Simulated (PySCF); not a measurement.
Gas-phase reaction: SiHF + F ⇌ SiHF2

Computed with PySCF (xtb for GFN2) and rigid-rotor harmonic-oscillator thermochemistry at 1 bar. † marks an energy on the PBE0/def2-TZVP geometry and frequencies; other levels use their own. MP2 freezes the core. Open shells (unrestricted): F (multiplicity 2, electronic degeneracy 6), SiHF2 (multiplicity 2); the rest are closed-shell singlets. GFN2 has no spin-polarisation term. Spin-orbit splitting is ignored; it lowers the true energy and changes the entropy of F. B3LYP is the form with VWN-RPA correlation. SiHF, SiHF2: computed as isolated molecules; such fragments, hydroxides, amides, oligomers or adducts are transient or little studied in the gas. MP2 isn't extrapolated to the basis-set limit; its ΔH°(298 K) is -498.4 kJ in def2-SVP and -543.0 kJ in def2-TZVPP. The harmonic model lacks anharmonicity and excited electronic states, which grow with temperature; levels with a mode under 35 cm⁻¹ are left out.

| level | ΔE electronic, kJ | ΔH°(298 K), kJ | ΔS°(298 K), J/K | ΔG°(1600 K), kJ |
|---|---|---|---|---|
| B3LYP/def2-TZVP† | -509 | -501 | -128 | -294 |
| BLYP/def2-TZVP† | -509 | -502 | -128 | -295 |
| GFN2-xTB | -447 | -440 | -124 | -241 |
| MP2/def2-SVP† | -506 | -498 | -128 | -291 |
| PBE/def2-TZVP† | -533 | -525 | -128 | -318 |
| PBE0/def2-QZVP† | -523 | -516 | -128 | -309 |
| PBE0/def2-TZVP | -520 | -512 | -128 | -305 |
| LDA/def2-TZVP† | -607 | -600 | -128 | -393 |
| ωB97M-V/def2-TZVP† | -503 | -495 | -128 | -288 |
| ωB97X-V/def2-TZVP† | -517 | -509 | -128 | -303 |
ΔH° is lowest at LDA/def2-TZVP† and highest at GFN2-xTB. No reference value is set beside these.
